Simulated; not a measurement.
Input (CCSD(T)/def2-SVPD):

Input for the program:
```yaml
crystal:
  periodic: [false, false, false]
  atoms:
    - {symbol: Si, position_ang: [0.09668247, -0.32180154, -0.66804310]}
    - {symbol: Br, position_ang: [-0.28005872, 0.28684177, 1.36653600]}
    - {symbol: O, position_ang: [0.65315036, 1.11873306, -1.61191420]}
    - {symbol: O, position_ang: [-1.18903519, -0.61283859, -1.57120739]}
    - {symbol: O, position_ang: [1.41517202, -1.18977826, -0.91639748]}
    - {symbol: H, position_ang: [0.05565989, 1.52445275, -2.26433038]}
    - {symbol: H, position_ang: [-2.02636728, -0.96279239, -1.24898826]}
    - {symbol: H, position_ang: [1.79833889, -1.81012309, -0.28729231]}
    - {symbol: H, position_ang: [1.58657150, 1.18529247, -1.87939323]}
basis:
  gaussian:
    orbitals: def2-SVPD
total_charge: 1
magnetization: {spin_polarized: false}
correlation: {method: ccsd_t, electrons: outside_noble_gas}
output: {forces: true}
```

Output:

```
Functional definition: HF
integrals: 0.56 GiB planned
1602 factors; integrals over basis functions are off by at most 8.8e-4 eV
mean field: 1.25 GiB planned
mean field evaluation 1: about -84011.2293 eV, gradient 6.6e1 eV
mean field evaluation 2: about -84011.3836 eV, gradient 6.6e1 eV
mean field evaluation 4: about -84018.7104 eV, gradient 3.4e0 eV
mean field evaluation 8: about -84018.7563 eV, gradient 2.2e-1 eV
mean field evaluation 16: about -84011.2283 eV, gradient 6.6e1 eV
mean field -84018.75652760 eV, -3087.6323524307 hartree, gradient 2.6e-6 eV, S^2 0.000000; 0 other end points of the search recorded, 0 dependent functions left out
22 core orbitals not correlated
reference -84018.75652760 eV, -3087.6323524307 hartree; 16, 16 occupied and 128, 128 virtual orbitals, 1602 factors
densities: 2.66 GiB planned
second order -21.93275165 eV of doubles, -0.00000000 eV of singles
coupled cluster: 1.44 GiB planned
cycle   1  -22.12112899 eV  change   -1.9e-1 eV  update   1.0e-1
cycle   2  -22.57248638 eV  change   -4.5e-1 eV  update   2.8e-2
cycle   3  -22.69088061 eV  change   -1.2e-1 eV  update   1.5e-2
cycle   4  -22.68488621 eV  change    6.0e-3 eV  update   2.8e-3
cycle   5  -22.68260538 eV  change    2.3e-3 eV  update   1.1e-3
cycle   6  -22.68308422 eV  change   -4.8e-4 eV  update   3.1e-4
cycle   7  -22.68297207 eV  change    1.1e-4 eV  update   9.7e-5
cycle   8  -22.68291186 eV  change    6.0e-5 eV  update   3.0e-5
cycle   9  -22.68290839 eV  change    3.5e-6 eV  update   1.0e-5
perturbative correction -0.61660150 eV, -0.0226596873 hartree
the calculation of the forces begins
Total energy: -84042.05603749 eV, -3088.4885936263 hartree
Atom 0 at     0.096682    -0.321802    -0.668043 Å, force    -0.156506     0.279890     0.869038 eV/Å
Atom 1 at    -0.280059     0.286842     1.366536 Å, force    -0.043170     0.082009     0.243947 eV/Å
Atom 2 at     0.653150     1.118733    -1.611914 Å, force     0.100665     0.289291    -0.145461 eV/Å
Atom 3 at    -1.189035    -0.612839    -1.571207 Å, force    -0.818279    -0.097538    -0.658506 eV/Å
Atom 4 at     1.415172    -1.189778    -0.916397 Å, force     0.911908    -0.480847    -0.223463 eV/Å
Atom 5 at     0.055660     1.524453    -2.264330 Å, force    -0.022712     0.061935    -0.093323 eV/Å
Atom 6 at    -2.026367    -0.962792    -1.248988 Å, force    -0.152875    -0.058841     0.005719 eV/Å
Atom 7 at     1.798339    -1.810123    -0.287292 Å, force     0.095980    -0.113972     0.068291 eV/Å
Atom 8 at     1.586572     1.185292    -1.879393 Å, force     0.084990     0.038074    -0.066242 eV/Å
Dipole moment:     0.292175     0.236459    -0.953655 e Å
```

It need not be the lowest isomer of its formula.
